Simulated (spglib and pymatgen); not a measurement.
The cell below is in an arbitrary setting: basis, origin, orientation and order of atoms are not standard.

```
SmInRh
1.0
    0.00000     0.00000    -4.00772
    3.76562    -6.52224     0.00000
  -11.29685     6.52224     4.00772
In Rh Sm
3 3 3
Cartesian
 -9.73318   5.05519   1.92451
 -1.28460  -3.11150  -2.08321
  1.56368  -4.75595  -2.08321
 -3.15133  -0.93744   1.92451
  0.61425  -3.11150  -0.07935
 -6.91702   1.23668   1.92455
 -7.60218   3.41074  -0.07935
 -4.69158   0.74301  -0.07935
 -0.92596  -0.44377  -0.07935
```

Q: Determine the space group and list the independent atoms.

A: Hexagonal, point group -6m2, Pearson symbol hP9; the primitive cell holds 9 atoms. Sites, in one of the equivalent choices of origin:

Space group P-62m (No. 189); a = b = 7.5312 Å, c = 4.0077 Å, α = β = 90.00°, γ = 120.00°

| atom | site | symmetry | x | y | z |
|---|---|---|---|---|---|
| Sm | 3g | m2m | 0.5910 | 0.5910 | 0.5000 |
| In | 3f | m2m | 0.2521 | 0.2521 | 0.0000 |
| Rh | 2c | -6.. | 0.3333 | 0.6667 | 0.0000 |
| Rh | 1b | -62m | 0.0000 | 0.0000 | 0.5000 |

Coordinates from mp-20789 of the Materials Project (computed, not measured). By spglib and pymatgen, symprec 0.01 Å.
